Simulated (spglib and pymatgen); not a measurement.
A powder of Hf9W4Se is hexagonal.

Simulated powder pattern, Fe Kα, λ = 1.93735 Å (kinematic, ideal powder, no thermal factors, no anomalous dispersion; the 18 strongest lines at most, above 1 %, up to 2θ = 90°):

```json
[
 {"2θ (°)": "14.69", "I/Imax (%)": "26"},
 {"2θ (°)": "39.55", "I/Imax (%)": "9.7"},
 {"2θ (°)": "39.74", "I/Imax (%)": "19"},
 {"2θ (°)": "42.11", "I/Imax (%)": "19"},
 {"2θ (°)": "45.12", "I/Imax (%)": "15"},
 {"2θ (°)": "47.11", "I/Imax (%)": "65"},
 {"2θ (°)": "47.86", "I/Imax (%)": "100"},
 {"2θ (°)": "49.93", "I/Imax (%)": "44"},
 {"2θ (°)": "52.59", "I/Imax (%)": "26"},
 {"2θ (°)": "53.18", "I/Imax (%)": "19"},
 {"2θ (°)": "56.65", "I/Imax (%)": "6.7"},
 {"2θ (°)": "59.51", "I/Imax (%)": "8.9"},
 {"2θ (°)": "61.30", "I/Imax (%)": "4.3"},
 {"2θ (°)": "78.06", "I/Imax (%)": "6.4"},
 {"2θ (°)": "81.19", "I/Imax (%)": "21"},
 {"2θ (°)": "83.28", "I/Imax (%)": "14"},
 {"2θ (°)": "85.28", "I/Imax (%)": "26"},
 {"2θ (°)": "85.44", "I/Imax (%)": "27"}
]
```

Question: Assign Miller indices and find the cell.

Answer: Centring P, a = 8.7471 Å, b = 8.7471 Å, c = 8.6562 Å, α = 90.00°, β = 90.00°, γ = 120.00°. Lines: 14.69° (1 0 -1 0), 39.55° (2 1 -3 0), 39.74° (2 0 -2 2), 42.11° (1 0 -1 3), 45.12° (3 0 -3 0), 47.11° (3 0 -3 1), 47.86° (2 1 -3 2), 49.93° (2 0 -2 3), 52.59° (2 2 -4 0), 53.18° (0004), 56.65° (3 1 -4 1), 59.51° (2 2 -4 2), 61.30° (3 0 -3 3), 78.06° (2 2 -4 4), 81.19° (3 2 -5 3), 83.28° (3 3 -6 0), 85.28° (5 0 -5 2), 85.44° (3 0 -3 5). The structure behind the pattern has space group P6₃/mmc (No. 194); the lines alone need not fix it.

Coordinates from mp-1194253 of the Materials Project (computed, not measured). Analysis: spglib and pymatgen, 0.01 Å.
